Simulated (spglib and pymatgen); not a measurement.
Space group Immm (No. 71); a = 4.216 Å, b = 9.891 Å, c = 12.226 Å, α = 90.00°, β = 90.00°, γ = 90.00°

```tsv
atom	site	symmetry	x	y	z
Tm	2a	mmm	0.0000	0.0000	0.0000
Tm	4i	mm2	0.0000	0.0000	0.3092
Ga	2d	mmm	0.0000	0.5000	0.0000
Ga	8l	m..	0.0000	0.3712	0.3429
Ga	8l	m..	0.0000	0.2833	0.1370
Pt	4h	m2m	0.0000	0.1973	0.5000
```

Question: Decompose the zone-centre vibrations into irreducible representations and say which are IR or Raman active.

Answer: Point group mmm, 14 atoms in the primitive cell, 42 modes. Γ = 6Ag + 3B1g + 3B2g + 6B3g + 2Au + 8B1u + 8B2u + 6B3u. Acoustic: B1u + B2u + B3u. IR active: 7B1u + 7B2u + 5B3u. Raman active: 6Ag + 3B1g + 3B2g + 6B3g. Silent: 2Au. (Labels as in phonopy's character tables, standard setting.)

Structure: Materials Project mp-1103880, relaxed with DFT. (spglib and pymatgen; tolerance 0.01 Å.)
